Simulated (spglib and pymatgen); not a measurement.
Total pair distribution g(r) of the ideal crystal, all pairs weighted alike, broadened by a Gaussian of σ = 0.08 Å:

(r (Å), g(r)): (1.2, 0.00); (1.3, 0.02); (1.4, 0.43); (1.5, 1.95); (1.6, 1.89); (1.7, 0.39); (1.8, 0.19); (1.9, 1.48); (2.0, 2.75); (2.1, 1.15); (2.2, 0.11); (2.3, 0.02); (2.4, 0.33); (2.5, 1.16); (2.6, 0.94); (2.7, 0.17); (2.8, 0.01); (2.9, 0.10); (3.0, 0.90); (3.1, 2.38); (3.2, 2.53); (3.3, 1.41); (3.4, 0.87); (3.5, 1.23); (3.6, 1.28); (3.7, 0.72); (3.8, 0.55); (3.9, 0.67); (4.0, 0.73); (4.1, 0.74); (4.2, 0.95); (4.3, 1.34); (4.4, 1.32); (4.5, 1.17); (4.6, 1.14); (4.7, 0.67); (4.8, 0.32); (4.9, 0.67); (5.0, 1.32); (5.1, 1.52); (5.2, 1.10); (5.3, 0.71); (5.4, 0.52); (5.5, 0.81); (5.6, 1.51); (5.7, 1.73); (5.8, 1.44); (5.9, 1.31); (6.0, 0.91)

**Question.** To which candidate does the pair distribution belong?
A. LiFeP2O7, P2₁ (No. 4), a = 4.8276 Å, b = 8.0770 Å, c = 6.9616 Å, α = γ = 90.00°, β = 109.46°
B. CaZn2(PO4)2, P-1 (No. 2), a = 5.0426 Å, b = 8.5375 Å, c = 9.0880 Å, α = 113.48°, β = 102.21°, γ = 94.10°
C. LiZnPO4, Pna2₁ (No. 33), a = 10.1724 Å, b = 5.0362 Å, c = 6.7743 Å, α = β = γ = 90.00°
D. VZn2P2O9, I4cm (No. 108), a = b = 9.0450 Å, c = 9.2180 Å, α = β = γ = 90.00°

**Answer.** C, LiZnPO4, Pna2₁ (No. 33), a = 10.1724 Å, b = 5.0362 Å, c = 6.7743 Å, α = β = γ = 90.00°

Other candidates: LiFeP2O7, DFT-relaxed, Materials Project mp-19294; CaZn2(PO4)2, DFT-relaxed, Materials Project mp-18308; VZn2P2O9, DFT-relaxed, Materials Project mp-556898.

The structure is the DFT-relaxed one (GGA, GGA+U or r2SCAN) of Materials Project entry mp-559934. (spglib and pymatgen; tolerance 0.01 Å.)
